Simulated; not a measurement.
Space group Fm-3m (No. 225); a = b = c = 5.2386 Å, α = β = γ = 90.00°

```tsv
atom	site	symmetry	x	y	z
Ge	4a	m-3m	0.0000	0.0000	0.0000
Si	4b	m-3m	0.5000	0.5000	0.5000
```

In the conventional cell, repeated periodically, the Ge atom at (0.0000, 0.0000, 0.0000) of the first cell is replaced by Sc; no atom relaxes.

### Question
What space group results, and how do the sites split?

### Answer
Cubic, point group m-3m (order 48, from 48), Pearson symbol cP8. Geometry alone; nothing is said of energy. Sites in one of the equivalent settings:

Space group Pm-3m (No. 221); a = b = c = 5.239 Å, α = β = γ = 90.00°

```json
[
 {"atom": "Sc", "site": "1a", "symmetry": "m-3m", "x": "0.0000", "y": "0.0000", "z": "0.0000"},
 {"atom": "Si", "site": "3d", "symmetry": "4/mm.m", "x": "0.0000", "y": "0.0000", "z": "0.5000"},
 {"atom": "Ge", "site": "3c", "symmetry": "4/mm.m", "x": "0.0000", "y": "0.5000", "z": "0.5000"},
 {"atom": "Si", "site": "1b", "symmetry": "m-3m", "x": "0.5000", "y": "0.5000", "z": "0.5000"}
]
```

Relaxed structure: PBE, not spin-polarised, no dispersion term. These elements were put into this structure type; it need not be a real phase. By spglib and pymatgen, symprec 0.01 Å.
